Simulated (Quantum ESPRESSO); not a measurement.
A user runs Quantum ESPRESSO on LaAgO2 (P6_3/mmc, 8 atoms in the cell) and asks whether the run is sound. The aim is a self-consistent single point with DFT, PBEsol, plane waves, GBRV 1.5 ultrasoft (PBESOL) pseudopotentials.

Cell that was meant: a = 3.7256 Å, b = 3.7256 Å, c = 11.9889 Å, α = 90.00°, β = 90.00°, γ = 120.00°.

Part of the input:

```fortran
  occupations = 'smearing',
  smearing = 'gauss',
  degauss = 0.00147,
  tot_charge = -1,
/
&electrons
  conv_thr = 1.0d-9,
```

Output (repeated stretches shortened):

```
     G-vector sticks info
     --------------------
     sticks:   dense  smooth     PW     G-vecs:    dense   smooth      PW
   [... lines left out ...]
        k(    2) = (   0.0000000   0.0000000  -0.1553787), wk =   0.0400000
        k(    3) = (   0.0000000   0.2309401   0.0000000), wk =   0.2400000
   [... 7 lines left out ...]

     Dense  grid:    93975 G-vectors     FFT dimensions: (  45,  45, 144)

     Smooth grid:    33265 G-vectors     FFT dimensions: (  30,  30,  96)

     Initial potential from superposition of free atoms

     starting charge      82.9411, renormalised to      85.0000

     negative rho (up, down):  1.554E-01 0.000E+00
     Self-consistent Calculation

     iteration #  1     ecut=    40.00 Ry     beta= 0.50

     negative rho (up, down):  7.119E-03 0.000E+00

     total energy              =    -908.58704936 Ry
     estimated scf accuracy    <      24.27136110 Ry

     iteration #  2     ecut=    40.00 Ry     beta= 0.50

     negative rho (up, down):  1.904E-02 0.000E+00

     total energy              =    -917.37539848 Ry
     estimated scf accuracy    <      57.90404968 Ry

     iteration #  3     ecut=    40.00 Ry     beta= 0.50

     negative rho (up, down):  3.233E-02 0.000E+00

     total energy              =    -924.48808555 Ry
     estimated scf accuracy    <       4.36591028 Ry

   [... 10 blocks of this kind left out ...]

     iteration # 14     ecut=    40.00 Ry     beta= 0.50

     negative rho (up, down):  9.536E-02 0.000E+00

     total energy              =    -924.18664375 Ry
     estimated scf accuracy    <       0.00000002 Ry

     iteration # 15     ecut=    40.00 Ry     beta= 0.50

     negative rho (up, down):  9.535E-02 0.000E+00
     End of self-consistent calculation

     the Fermi energy is    12.1943 ev

!    total energy              =    -924.18664375 Ry
     estimated scf accuracy    <          9.7E-10 Ry
     smearing contrib. (-TS)   =      -0.00000035 Ry
     internal energy E=F+TS    =    -924.18664340 Ry

     convergence has been achieved in  15 iterations

     negative rho (up, down):  9.535E-02 0.000E+00

     Forces acting on atoms (cartesian axes, Ry/au):

     atom    1 type  1   force =     0.00000000   -0.00000000   -0.00000000
     atom    2 type  1   force =     0.00000000    0.00000000    0.00000000
     atom    3 type  2   force =    -0.00000000   -0.00000000    0.00000000
     atom    4 type  2   force =     0.00000000    0.00000000    0.00000000
   [... lines left out ...]
     Total force =     0.077117     Total SCF correction =     0.000054
   [... lines left out ...]

     negative rho (up, down):  9.535E-02 0.000E+00
          total   stress  (Ry/bohr**3)                   (kbar)     P=      216.95
   0.00141836   0.00000000   0.00000000          208.65        0.00        0.00
   0.00000000   0.00141836   0.00000000            0.00      208.65        0.00
   0.00000000   0.00000000   0.00158773            0.00        0.00      233.56

   JOB DONE.
```

**Question.** Is this run sound? If not, what is wrong?

**Answer.** The run is not sound. The fault is an unintended net charge. A charged periodic cell changes the electron count and is neutralised by a uniform background, so energy, forces and pressure belong to another system. To fix it, remove the charge. The run converged in 15 iterations without an error; against the sound input the pressure goes from 5.69 to 21.70 GPa, the largest force goes from 0.046 to 0.991 eV/Å and no clean gap remains on the mesh (levels overlap or are partly filled), against 3.14 eV before.

An input that runs soundly differs in these lines (not the only fix; some lines may just follow from the change or write a value another way):
```diff
-  tot_charge = -1,
```

With that input, the run converged in 13 iterations: free energy E − TS -12586.3385 eV; top of the valence band (on the code's own zero) 8.92 eV; gap on the k-point mesh 3.14 eV; pressure 5.69 GPa; largest force (vector length) 0.046 eV/Å (DFT, PBEsol, plane waves, GBRV 1.5 ultrasoft (PBESOL) pseudopotentials).

On the sound input: the starting cell comes from a database of computed structures (which also holds hypothetical and non-ambient phases and stackings), without a prior relaxation at this level. Its lattice was rescaled by a random factor within 2.5 % of one. With a pressure of about 6 GPa the cell is away from its equilibrium volume at this level.
